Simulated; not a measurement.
The lowest singlet and triplet of H4Si2 (SMILES [SiH2]=[SiH2]); geometries from B3LYP-D3(BJ)/def2-TZVP, each state relaxed from the structure named, with no frequency check.
Singlet at the triplet's geometry (charge 0, multiplicity 1):
```xyz
6

Si    -1.14132    -0.20676    -0.07053
Si     1.14234     0.20693    -0.05070
H     -1.94245     1.02510    -0.28255
H     -1.68843    -0.94634     1.10074
H      1.94696    -1.02436    -0.25262
H      1.66961     0.94322     1.13170
```

A positive gap puts the triplet lower; no zero-point energy. R- takes a restricted singlet. U- takes an unrestricted singlet (broken symmetry where lower, unprojected). The triplet is unrestricted in single-reference levels. Active spaces average the two states.

Cores are frozen in the correlated methods.

The values were computed with an electronic-structure code. Each number belongs to the level named beside it.

```json
[
 {"level": "U-HF/cc-pV(D+d)Z (spin-contaminated)", "gap E(singlet) − E(triplet), vertical, at the triplet's geometry (kJ/mol)": "5.1"},
 {"level": "R-B3LYP/def2-TZVPP", "gap E(singlet) − E(triplet), vertical, at the triplet's geometry (kJ/mol)": "85.0"},
 {"level": "R-MP2/cc-pV(D+d)Z", "gap E(singlet) − E(triplet), vertical, at the triplet's geometry (kJ/mol)": "92.2"},
 {"level": "R-CCSD/cc-pV(T+d)Z", "gap E(singlet) − E(triplet), vertical, at the triplet's geometry (kJ/mol)": "69.2"},
 {"level": "R-CCSD(T)/cc-pV(D+d)Z", "gap E(singlet) − E(triplet), vertical, at the triplet's geometry (kJ/mol)": "18.7"},
 {"level": "U-CCSD(T)/cc-pV(T+d)Z (spin-contaminated)", "gap E(singlet) − E(triplet), vertical, at the triplet's geometry (kJ/mol)": "4.3"},
 {"level": "SA-CASSCF(2,2)/cc-pV(T+d)Z", "gap E(singlet) − E(triplet), vertical, at the triplet's geometry (kJ/mol)": "10.8"},
 {"level": "SC-NEVPT2 on SA-CASSCF(2,2)/cc-pV(T+d)Z", "gap E(singlet) − E(triplet), vertical, at the triplet's geometry (kJ/mol)": "7.5"},
 {"level": "FIC-MRCISD+Q on SA-CASSCF(2,2)/cc-pV(D+d)Z", "gap E(singlet) − E(triplet), vertical, at the triplet's geometry (kJ/mol)": "[?]"}
]
```

### Question
What belongs in the gaps?

### Answer

- FIC-MRCISD+Q on SA-CASSCF(2,2)/cc-pV(D+d)Z, gap E(singlet) − E(triplet), vertical, at the triplet's geometry (kJ/mol): 8.9

Doubts at one or more of the structures used: a restricted determinant that unrestricted orbitals would lower (R-B3LYP/def2-TZVPP, R-MP2/cc-pV(D+d)Z, R-CCSD/cc-pV(T+d)Z, R-CCSD(T)/cc-pV(D+d)Z); other coupled-cluster roots lie near (R-CCSD/cc-pV(T+d)Z, R-CCSD(T)/cc-pV(D+d)Z).
